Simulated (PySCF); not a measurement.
**From computed data to an observable: chemical shift, span and skew from a shielding tensor**

CH4Cl2FNSi, SMILES N[Si](Cl)(Cl)CF. Atoms are numbered in the order given.

```xyz
10

N     -1.3724    -1.1690    -0.7190
Si    -0.1819    -0.0797    -0.1750
Cl     0.0291     1.6483    -1.3288
Cl    -0.7218     0.4945     1.7335
C      1.5405    -0.8488    -0.2038
F      1.5772    -2.0116     0.5464
H     -2.3412    -1.0645    -0.4358
H     -1.2780    -1.6654    -1.5993
H      1.8318    -1.0739    -1.2473
H      2.2787    -0.1278     0.1904
```
Charge 0, spin multiplicity 1.

Geometry: B3LYP-D3(BJ)/def2-SVP. This is a generated structure with no PubChem entry under its InChIKey; it may be hypothetical. One conformer was computed; it need not be the lowest.

GIAO shieldings from PBE/pcSseg-1 in PySCF, non-relativistic, no solvent. The symmetric part of the tensor of F6 has the principal values 420.7, 455.5, 458.7 ppm. The same nucleus in CFCl3 has σ = 133.6 ppm at this level (PySCF, at its B3LYP-D3(BJ)/def2-TZVP geometry). Without spin–orbit terms, shifts of atoms bonded to Cl or Br come out too high.

Task: Work out the isotropic shielding, the ¹⁹F shift against CFCl3, the span and the skew.

Result: 
σ(iso) = (σ11 + σ22 + σ33)/3 = 445.0 ppm. δ = σ(ref) − σ(iso) = 133.6 − (445.0) = -311.4 ppm.
Span Ω = σ33 − σ11 = 38.0 ppm. Skew κ = 3(σ(iso) − σ22)/Ω = -0.83. Tumbling in solution averages the tensor to δ; in a static solid the shielding alone would spread this spin-1/2 line over Ω.
